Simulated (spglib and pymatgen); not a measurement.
## HfNbP: a form to analyse

Space group Pnma (No. 62); a = 6.8776 Å, b = 3.5236 Å, c = 8.3149 Å, α = 90.00°, β = 90.00°, γ = 90.00°

| atom | site | symmetry | x | y | z |
|---|---|---|---|---|---|
| Hf | 4c | .m. | 0.0332 | 0.2500 | 0.6675 |
| Nb | 4c | .m. | 0.1418 | 0.2500 | 0.0597 |
| P | 4c | .m. | 0.2620 | 0.2500 | 0.3551 |

Task: Which reflections appear in the electron diffraction pattern down [1 -1 0]?

Result: one of each Friedel pair, out to 0.68 1/Å (kinematic intensities, thin crystal, no double diffraction; above 0.5 % of the strongest):

```
hkl     g (1/Å)  d (Å)  I (%)
------  -------  -----  -----
111       0.341  2.934    3.6
1 1 -1    0.341  2.934    3.6
112       0.399  2.504    100
1 1 -2    0.399  2.504    100
004       0.481  2.079     31
113       0.482  2.077     35
1 1 -3    0.482  2.077     35
114       0.577  1.733    6.1
1 1 -4    0.577  1.733    6.1
220       0.638  1.568    5.5
221       0.649  1.541    0.5
2 2 -1    0.649  1.541    0.5
115       0.681  1.469    1.4
1 1 -5    0.681  1.469    1.4
222       0.682  1.467    6.8
2 2 -2    0.682  1.467    6.8
```

Coordinates from mp-22637 of the Materials Project (computed, not measured). By spglib and pymatgen, symprec 0.01 Å.
